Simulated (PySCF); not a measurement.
Gas-phase reaction: 2 B + 6 NH = 2 BH3 + 3 N2

Computed with PySCF and rigid-rotor harmonic-oscillator thermochemistry at 1 bar. Table values come from the NASA 1993 polynomials. † marks an energy on the PBE0/def2-TZVP geometry and frequencies; other levels use their own. CCSD(T) freezes the core. 6-31G* has spherical d functions here. Open shells (unrestricted): B (multiplicity 2, electronic degeneracy 6), NH (multiplicity 3); the rest are closed-shell singlets. Spin-orbit splitting is ignored; it lowers the true energy and changes the entropy of B. B3LYP is the form with VWN-RPA correlation. CCSD(T) isn't extrapolated to the basis-set limit; its ΔH°(298 K) is -2979.7 kJ in def2-SVP and -2991.5 kJ in def2-TZVPP. The harmonic model lacks anharmonicity and excited electronic states, which grow with temperature; levels with a mode under 35 cm⁻¹ are left out. The table's entry may be an old estimate for NH, BH3 (not checked at source).

ΔH° and ΔS° at 298 K: table -3049 kJ, -444 J/K; B3LYP/6-31G* -3034 kJ, -443 J/K; CCSD(T)/def2-SVP† -2980 kJ, -443 J/K; CCSD(T)/def2-TZVPP† -2991 kJ, -443 J/K; HF/def2-TZVP† -2075 kJ, -443 J/K.

Problem. With the heat capacities included, give log10 K at 500, 800, 1400, 1800, 2000 K for each.

Solution. 
```tsv
T (K)	table	B3LYP/6-31G*	CCSD(T)/def2-SVP†	CCSD(T)/def2-TZVPP†	HF/def2-TZVP†
500	295.0	293.5	287.9	289.1	193.4
800	175.0	174.1	170.6	171.4	111.5
1400	89.0	88.6	86.6	87.1	52.9
1800	63.5	63.3	61.8	62.1	35.5
2000	54.5	54.5	53.1	53.4	29.5
```
Ten kJ in ΔG° is worth 1.04 decades in K at 500 K and 0.26 at 2000 K. Holding ΔH° and ΔS° at their 298 K values would give 56.5 (table), 56.1 (B3LYP/6-31G*), 54.7 (CCSD(T)/def2-SVP†) at 2000 K.
